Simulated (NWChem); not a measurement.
System meant: CH₅CuOS; SMILES [OH2]->[Cu][S]C

Input file for NWChem:

```
start job
memory heap 200 mb stack 900 mb global 1100 mb
geometry units angstroms noautoz
  Cu     0.134764    -0.571636    -0.012389
  S      0.640474     1.494800    -0.015790
  C     -0.990782     2.317109     0.004637
  H     -1.595546     2.076291    -0.882757
  H     -0.815507     3.404002     0.004379
  H     -1.574688     2.073338     0.905096
  O     -0.201808    -2.516729    -0.011786
  H      0.158565    -2.993444     0.746563
  H      0.112007    -2.985822    -0.795201
end
basis spherical
  Cu library def2-svp
  S library def2-svp
  C library def2-svp
  H library def2-svp
  O library def2-svp
end
dft
  odft
  mult 2
  xc b3lyp
  iterations 150
  mulliken
end
task dft energy
```

End of the output:

```
 Summary of "ao basis" -> "" (spherical)
 ------------------------------------------------------------------------------
       Tag                 Description            Shells   Functions and Types
 ---------------- ------------------------------  ------  ---------------------
 Cu                         def2-svp                11       31   5s3p2d1f
 S                          def2-svp                 8       18   4s3p1d
 C                          def2-svp                 6       14   3s2p1d
 H                          def2-svp                 3        5   2s1p
 O                          def2-svp                 6       14   3s2p1d

                                 NWChem DFT Module
                                 -----------------

 Summary of "ao basis" -> "ao basis" (spherical)
 ------------------------------------------------------------------------------
       Tag                 Description            Shells   Functions and Types
 ---------------- ------------------------------  ------  ---------------------
 Cu                         def2-svp                11       31   5s3p2d1f
 S                          def2-svp                 8       18   4s3p1d
 C                          def2-svp                 6       14   3s2p1d
 H                          def2-svp                 3        5   2s1p
 O                          def2-svp                 6       14   3s2p1d

  number of electrons :                   64
  multiplicity        :                    2
 ------------------------------------------------------------------------
  no. of electrons and multiplicity not compatible                  64
 ------------------------------------------------------------------------
 ------------------------------------------------------------------------
  current input line :
    28: task dft energy
 ------------------------------------------------------------------------
 ------------------------------------------------------------------------
 There is an error in the input file
 ------------------------------------------------------------------------
 For more information see the NWChem manual at https://nwchemgit.github.io

0: no. of electrons and multiplicity not compatible:Received an Error in Communication
```

**Question.** Find the fault in this run and fix the input.

**Answer.** The input was rejected before any calculation. Cause: the multiplicity doesn't fit the number of electrons (an even count wants an odd multiplicity, and the reverse). This input runs:
```
start job
memory heap 200 mb stack 900 mb global 1100 mb
geometry units angstroms noautoz
  Cu     0.134764    -0.571636    -0.012389
  S      0.640474     1.494800    -0.015790
  C     -0.990782     2.317109     0.004637
  H     -1.595546     2.076291    -0.882757
  H     -0.815507     3.404002     0.004379
  H     -1.574688     2.073338     0.905096
  O     -0.201808    -2.516729    -0.011786
  H      0.158565    -2.993444     0.746563
  H      0.112007    -2.985822    -0.795201
end
basis spherical
  Cu library def2-svp
  S library def2-svp
  C library def2-svp
  H library def2-svp
  O library def2-svp
end
dft
  xc b3lyp
  iterations 150
  mulliken
end
task dft energy
```
It converges to -2154.70157 Ha (B3LYP/def2-SVP).
